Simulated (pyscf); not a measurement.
Optimised with ωB97X-D3(BJ)/def2-SVP in PySCF.

**Question.** PBE/def2-TZVP puts the barrier of •O–SiH₂–O–SiH₃ (SMILES [O][SiH2]O[SiH3]) + H₂ (SMILES [H][H]) → HO–SiH₂–O–SiH₃ (SMILES O[SiH2]O[SiH3]) + H• (SMILES [H]) (hydrogen abstraction; doublet surface; H–H broken, H–O formed) at -3.3 kJ/mol and the reaction energy at -58.6 kJ/mol, from the separated reactants. What do r²SCAN/def2-TZVP, B3LYP-D3(BJ)/def2-TZVP, ωB97M-D3(BJ)/def2-TZVP give on the same structures?

**Answer.** r²SCAN: ΔE‡ = 5.2 kJ/mol, ΔE = -48.8 kJ/mol; B3LYP-D3(BJ): ΔE‡ = 9.4 kJ/mol, ΔE = -44.2 kJ/mol; ωB97M-D3(BJ): ΔE‡ = 19.1 kJ/mol, ΔE = -62.0 kJ/mol. PBE's barrier lies under all of them, by 8.4 to 22.4 kJ/mol. Its reaction energy lies among theirs. At PBE this geometry lies under the reactants; that is no barrier but a single point on another level's saddle; such a level's own saddle, if it has one, lies nearer that side and is low. •O–SiH₂–O–SiH₃ lies 103.6 kJ/mol over its isomer HO–SiH₂–O–SiH₂• (electronic energy, ωB97M-D3(BJ)/def2-TZVP). This is the saddle that the search found; another between the same sides may lie lower. The angle at the transferred H is 159°.
